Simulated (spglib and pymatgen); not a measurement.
The cell below is in an arbitrary setting: basis, origin, orientation and order of atoms are not standard.

```
CELL_PARAMETERS angstrom
      4.04701     0.00000    -9.70278
      2.02350     2.02350     4.85139
      4.04701     0.00000     0.00000
ATOMIC_POSITIONS crystal
  Ge 0.91642 0.42310 0.38671
  Ge 0.65768 0.42310 0.64545
  Ni 0.03705 0.42310 0.76608
  Ni 0.53705 0.42310 0.26608
  Y  0.28705 0.42310 0.01608
```

### Question
What is the symmetry of this crystal? Give space group, standard cell and sites.

### Answer
Tetragonal, point group 4/mmm, Pearson symbol tI10; the primitive cell holds 5 atoms. Sites, in one of the equivalent choices of origin:

Space group I4/mmm (No. 139); a = 4.0470 Å, b = 4.0470 Å, c = 9.7028 Å, α = 90.00°, β = 90.00°, γ = 90.00°

```csv
atom,site,symmetry,x,y,z
Y,2a,4/mmm,0.0000,0.0000,0.0000
Ni,4d,-4m2,0.0000,0.5000,0.2500
Ge,4e,4mm,0.0000,0.0000,0.3706
```

The structure is the DFT-relaxed one (GGA, GGA+U or r2SCAN) of Materials Project entry mp-5109. By spglib and pymatgen, symprec 0.01 Å.
